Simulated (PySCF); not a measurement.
## Worked example: dipole moment from atomic charges

Br₃Si, SMILES Br[Si](Br)Br, multiplicity 2. Atoms are numbered in the order given.

```xyz
4

Br     1.8196     1.0505    -0.0856
Si     0.0000     0.0000     0.6420
Br     0.0000    -2.1011    -0.0856
Br    -1.8196     1.0505    -0.0856
```
Charge 0, spin multiplicity 2.

Geometry optimised at PBE0-D3(BJ)/def2-SVP. The isomer is the one that the SMILES or the coordinates give; other isomers of the formula were not compared.

Charges (e) from PBE/def2-TZVP (PySCF):

```
atom  Mulliken  ESP fit
----  --------  -------
Br1     -0.123   -0.026
Si2      0.368    0.077
Br3     -0.123   -0.025
Br4     -0.123   -0.026
```

The dipole moment of the full density is 0.32 D.

Task: What dipole moment does each set of point charges give, and which comes closer to that of the density?

Result: 
μ = Σ q r, and 1 e Å = 4.8032 D.
Mulliken: Σ q r = (0.000, 0.000, 0.268) e Å, |μ| = 1.29 D.
ESP fit: Σ q r = (0.000, -0.002, 0.056) e Å, |μ| = 0.27 D.
ESP fit comes closer in size. Point charges leave out the atoms' own dipoles (lone pairs, polarised bonds); fits to the potential absorb them, partitions of the density don't.
